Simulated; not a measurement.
A self-consistent single point of C (Imma, 2 atoms in the cell) with the unnamed code.

Method of the run: PBE (plane waves, PAW; the unnamed code).

The change in words: 1 x 1 x 1 supercell, one C atom moved by 0.02 angstrom along z. Reference geometry:
```yaml
crystal:
  lattice:
    - [0.00000, 1.79242, 1.79242]
    - [1.79242, 0.00000, 1.79242]
    - [1.79242, 1.79242, 0.00000]
  atoms:
    - { symbol: C, position: [0.00000, 0.00000, 0.00000] }
    - { symbol: C, position: [0.25000, 0.25000, 0.25000] }
```

Reference input (self-consistent single point, DFT, PBE, plane waves, default PAW files): basis.ecutwfc = 30.9 Ry; kpoints.mp_grid.grid = 12 12 12; hamiltonian.xc = pbe; hamiltonian.pseudopotentials = {kind: paw} (the program's default PAW files); scf.occupations.method = fermi_dirac; scf.occupations.width = 0.0007 Ry. This run's input differs from it in these lines:

```diff
@@ -7,3 +7,3 @@
   atoms:
-    - { symbol: C, position: [0.00000000, 0.00000000, 0.00000000] }
+    - { symbol: C, position: [0.00557900, 0.00557900, -0.00557900] }
     - { symbol: C, position: [0.25000000, 0.25000000, 0.25000000] }
```

The program printed (abridged):

```
SCF iter   1: F=—  HF=-501.606810 eV  |F-HF|=—  |Δ(HF+E_count)|=         —  Δρ=1.91e-3  dr2=1.60e-4  ethr=1.77e-3  ⟨swp⟩=5.5  Hψ=15078  notcnv=0
all-band conjugate gradients solve this SCF's bands
preconditioner: auto → none
SCF iter   2: F=—  HF=-501.606846 eV  |F-HF|=—  |Δ(HF+E_count)|=   3.61e-5  Δρ=9.69e-4  dr2=4.08e-5  ethr=2.00e-6  ⟨swp⟩=2.4  Hψ=6592  notcnv=0
SCF iter   3: F=—  HF=-501.606886 eV  |F-HF|=—  |Δ(HF+E_count)|=   3.98e-5  Δρ=1.39e-4  dr2=1.46e-6  ethr=5.10e-7  ⟨swp⟩=2.0  Hψ=4443  notcnv=0
SCF iter   4: F=—  HF=-501.606885 eV  |F-HF|=—  |Δ(HF+E_count)|=   5.46e-7  Δρ=4.67e-5  dr2=1.18e-7  ethr=1.82e-8  ⟨swp⟩=2.0  Hψ=3353  notcnv=0
iter 5 did not close the SCF: its close was put off for the readings that it lacked (scf_convergence_deferred on its scf_iter line)
SCF iter   5: F=-501.606885 eV  HF=-501.606885 eV  |F-HF|=7.50e-11  |Δ(HF+E_count)|=   2.89e-8  Δρ=2.55e-6  dr2=4.96e-10  ethr=1.48e-9  ⟨swp⟩=2.6  Hψ=3463  notcnv=0
SCF iter   6: F=-501.606885 eV  HF=-501.606885 eV  |F-HF|=3.58e-12  |Δ(HF+E_count)|=  8.54e-11  Δρ=5.29e-7  dr2=2.36e-11  ethr=6.20e-12  ⟨swp⟩=1.0  Hψ=6832  notcnv=0
SCF 1 converged in 6 iterations: F = -501.606885 eV  dr2 = 2.36e-11
Free energy (F): -501.606885 eV
Internal energy: -501.606885 eV  (E = F + TS)
E sigma→0 (E₀):  -501.606885 eV
Fermi energy:    15.247022 eV
--- Forces (eV/Å), atoms counted from 1 ---
  atom   1  C      0.00000000     0.00000000    -0.71815919
  atom   2  C      0.00000000     0.00000000     0.71815919
--- Stress (GPa, compression-positive) ---
       -4.540538       0.587131       0.000000
        0.587131      -4.540538       0.000000
       -0.000000       0.000000      -4.626043
  P = ⅓ Tr σ = -4.5690 GPa (-45.690 kbar)
  The stress holds the Pulay correction. Without it, at fixed plane waves, as pw.x and ABINIT print it: P = -5.5875 GPa
```

The run converged in 6 iterations. Against the reference run the free energy goes up by 3.6 meV/atom, the pressure goes from -4.70 to -4.57 GPa, the largest force goes from 0.000 to 0.718 eV/Å and the gap on the mesh goes from 4.125 to 3.814 eV.

The starting cell has typed, rounded lattice constants, without a prior relaxation at this level. Its lattice was rescaled by up to half a per cent. For this run, on top of that: 1 x 1 x 1 supercell, one C atom moved by 0.02 angstrom along z. With a pressure of about -5 GPa the cell is away from its equilibrium volume at this level. The unnamed code's pressure includes its estimate of the finite-basis (Pulay) stress. Without the estimate this run gives -5.59 GPa.

Keys are those of the unnamed code.
